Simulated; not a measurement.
The structure below was handed to an optimiser as a first guess. [SiH(Me)3]+ (intended: bonds 9 C–H, 3 C–Si, 1 H–Si), positions of Si1 and C4 exchanged.

```xyz
14

Si    -0.8769    -1.4182     0.6749
C     -0.9320     1.3842    -0.6716
C      1.7696    -0.1108    -0.3030
C      0.0609     0.2249     0.4656
H      0.2336     0.8622     1.7849
H     -1.0803     0.9481    -1.6558
H     -1.9132     1.5971    -0.2581
H     -0.4227     2.3334    -0.8088
H      2.3623    -0.7689     0.3253
H      1.6836    -0.5813    -1.2787
H      2.3313     0.8094    -0.4331
H     -1.0238    -1.9188    -0.2783
H     -1.8570    -1.2597     1.1146
H     -0.3355    -2.1017     1.3222
```
Charge +1, spin multiplicity 2.

Method: PBE0/def2-TZVP, unrestricted.

After 11 energy evaluations the energy has fallen by 295.8 kcal/mol and it rearranges. Against the start: Newly counted as bonds: C2–C4 (1.90 → 1.48 Å), C3–C4 (1.90 → 1.48 Å), C4–H5 (1.48 → 1.10 Å). The end point (Cs): minimum.

Final geometry:
```xyz
14

Si    -0.8747    -1.4143     0.6747
C     -0.7334     1.2050    -0.5757
C      1.4990    -0.0303    -0.2711
C      0.1965     0.4214     0.2689
H      0.1800     0.6564     1.3431
H     -0.8030     0.8307    -1.5987
H     -1.7253     1.3346    -0.1402
H     -0.3034     2.2224    -0.6449
H      2.0230    -0.7396     0.3712
H      1.4325    -0.4063    -1.2936
H      2.1440     0.8681    -0.3110
H     -0.9913    -1.9615    -0.6898
H     -2.1100    -0.8912     1.2851
H      0.0661    -2.0955     1.5820
```

Another start of this set ends 14.7 kcal/mol lower at this level (the intended structure, bonds 9 C–H, 3 C–Si, 1 H–Si; Cs). At the end point <S²> = 0.75. Bonds are judged by distance (1.2 times the sum of covalent radii, 1.32 for bridging hydrogen, 1.5 where pieces are held stiffly; atoms across a flat four-ring of two O, N, S or halogen bridges, and doubly bridged s-block atoms, are not joined).
